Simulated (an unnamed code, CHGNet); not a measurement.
**AlP (zinc blende), Σ3 (111) [1-10] symmetric tilt (twin orientation) (upper grain mirrored with its two species exchanged, which keeps the polarity along the normal and inverts it in the plane)**

14 starts that differ in cut, shift and merged atoms were ranked by the machine-learned potential CHGNet 0.3.0; the three lowest were relaxed in full:

```
start                                                                                                                               CHGNet boundary energy (J/m²)
----------------------------------------------------------------------------------------------------------------------------------  -----------------------------
cut 1, between planes, species swapped in the upper grain, shift (0.00, 0.00) Å, opened 0 Å, pairs under 0.7 bond merged, 32 atoms                           0.02
cut 1, between planes, shift (0.00, 0.00) Å, opened 0.4 Å, pairs under 0.45 bond merged, 32 atoms                                                            0.81
cut 1, between planes, shift (0.00, 0.97) Å, opened 0.4 Å, pairs under 0.45 bond merged, 32 atoms                                                            0.81
```

The start "cut 1, between planes, species swapped in the upper grain, shift (0.00, 0.00) Å, opened 0 Å, pairs under 0.7 bond merged, 32 atoms" was relaxed on with PBE (unnamed code, plane waves, PAW), atoms and the length along the normal free. Scalar-relativistic, no spin-orbit coupling.

Problem. What boundary energy does PBE give for it, and how far off is CHGNet?

Solution. 0.01 J/m²; CHGNet's energy is 0.01 J/m² higher.
